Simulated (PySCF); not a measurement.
Gas-phase reaction: InH + 2 InCl3 ⇌ 2 InCl2 + InHCl2

Energies from PySCF, thermal terms from the rigid-rotor harmonic-oscillator model, ideal gas at 1 bar. † marks an energy on the PBE0/def2-TZVP geometry and frequencies; other levels use their own. Open shells (unrestricted): InCl2 (multiplicity 2); the rest are closed-shell singlets. B3LYP is the form with VWN-RPA correlation. In: scalar-relativistic def2 core potential, no spin-orbit coupling. InH, InCl2, InHCl2: computed as isolated molecules; such fragments, hydroxides, amides, oligomers or adducts are transient or little studied in the gas. The harmonic model lacks anharmonicity and excited electronic states, which grow with temperature; levels with a mode under 35 cm⁻¹ are left out. Soft modes under 120 cm⁻¹ make the harmonic entropy rough for InCl3, InCl2, InHCl2.

```csv
level,"ΔE electronic, kJ","ΔH°(298 K), kJ","ΔS°(298 K), J/K","ΔG°(1400 K), kJ"
B3LYP/def2-TZVP†,47,49,52,-17
HF/def2-TZVP†,22,24,52,-42
PBE/def2-SVP,39,41,53,-27
PBE0/def2-QZVP†,47,49,52,-17
PBE0/def2-TZVP,48,50,52,-16
ωB97X-V/def2-TZVP†,70,72,52,6
```
ΔH° is lowest at HF/def2-TZVP† and highest at ωB97X-V/def2-TZVP†. No reference value is set beside these.
